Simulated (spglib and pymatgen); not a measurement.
The cell below is in an arbitrary setting: basis, origin, orientation and order of atoms are not standard.

```
CELL_PARAMETERS angstrom
      5.36452     1.00050     6.64927
      2.72131     1.84330     1.23641
     -2.43104     1.57538    -1.98499
ATOMIC_POSITIONS crystal
  Ce 0.29482 0.73731 0.63254
  O  0.79482 0.73731 0.63254
```

What is the symmetry of this crystal? Give space group, standard cell and sites.

Cubic, point group m-3m, Pearson symbol cF8, rock salt structure; the primitive cell holds 2 atoms. Sites, in one of the equivalent choices of origin:

Space group Fm-3m (No. 225); a = 4.9663 Å, b = 4.9663 Å, c = 4.9663 Å, α = 90.00°, β = 90.00°, γ = 90.00°

| atom | site | symmetry | x | y | z |
|---|---|---|---|---|---|
| Ce | 4a | m-3m | 0.0000 | 0.0000 | 0.0000 |
| O | 4b | m-3m | 0.5000 | 0.5000 | 0.5000 |

Structure: Materials Project mp-10688, relaxed with DFT. (spglib and pymatgen; tolerance 0.01 Å.)
